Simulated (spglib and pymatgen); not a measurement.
Space group I4/mmm (No. 139); a = 4.2035 Å, b = 4.2035 Å, c = 13.5566 Å, α = 90.00°, β = 90.00°, γ = 90.00°

```json
[
 {"atom": "Ba", "site": "4e", "symmetry": "4mm", "x": "0.0000", "y": "0.0000", "z": "0.3528"},
 {"atom": "Zr", "site": "2a", "symmetry": "4/mmm", "x": "0.0000", "y": "0.0000", "z": "0.0000"},
 {"atom": "O", "site": "4e", "symmetry": "4mm", "x": "0.0000", "y": "0.0000", "z": "0.1564"},
 {"atom": "O", "site": "4c", "symmetry": "mmm.", "x": "0.0000", "y": "0.5000", "z": "0.0000"}
]
```

How many optical modes are there at Γ, of which symmetry, and which show in IR and Raman spectra?

Point group 4/mmm, 7 atoms in the primitive cell, 21 modes. Γ = 2A1g + 2Eg + 4A2u + B2u + 5Eu. Acoustic: A2u + Eu. IR active: 3A2u + 4Eu. Raman active: 2A1g + 2Eg. Silent: B2u. (Labels as in phonopy's character tables, standard setting.)

State what symmetry allows for the dielectric, piezoelectric and elastic tensors.

Point group: 4/mmm
Centre of inversion: yes
Chiral (Sohncke) group: no
Spontaneous polarisation: forbidden
Dielectric tensor: 2 independent; non-zero ε11, ε22, ε33
Piezoelectric tensor: all zero
Elastic tensor: 6 independent; non-zero C11, C12, C13, C22, C23, C33, C44, C55, C66

(Cartesian frame: a along x, b in the xy plane; Voigt indices.)

Structure: Materials Project mp-8335, relaxed with DFT. (spglib and pymatgen; tolerance 0.01 Å.)
